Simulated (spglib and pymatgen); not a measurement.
Space group Immm (No. 71); a = 4.458 Å, b = 9.071 Å, c = 13.134 Å, α = 90.00°, β = 90.00°, γ = 90.00°

```tsv
atom	site	symmetry	x	y	z
Nd	4i	mm2	0.0000	0.0000	0.3014
Nd	2a	mmm	0.0000	0.0000	0.0000
Zn	8l	m..	0.0000	0.3624	0.3380
Zn	4h	m2m	0.0000	0.1984	0.5000
Zn	8l	m..	0.0000	0.2779	0.1380
Zn	2d	mmm	0.0000	0.5000	0.0000
```

**Question.** Decompose the zone-centre vibrations into irreducible representations and say which are IR or Raman active.

**Answer.** Point group mmm, 14 atoms in the primitive cell, 42 modes. Γ = 6Ag + 3B1g + 3B2g + 6B3g + 2Au + 8B1u + 8B2u + 6B3u. Acoustic: B1u + B2u + B3u. IR active: 7B1u + 7B2u + 5B3u. Raman active: 6Ag + 3B1g + 3B2g + 6B3g. Silent: 2Au. (Labels as in phonopy's character tables, standard setting.)

Coordinates from mp-1103818 of the Materials Project (computed, not measured). (spglib and pymatgen; tolerance 0.01 Å.)
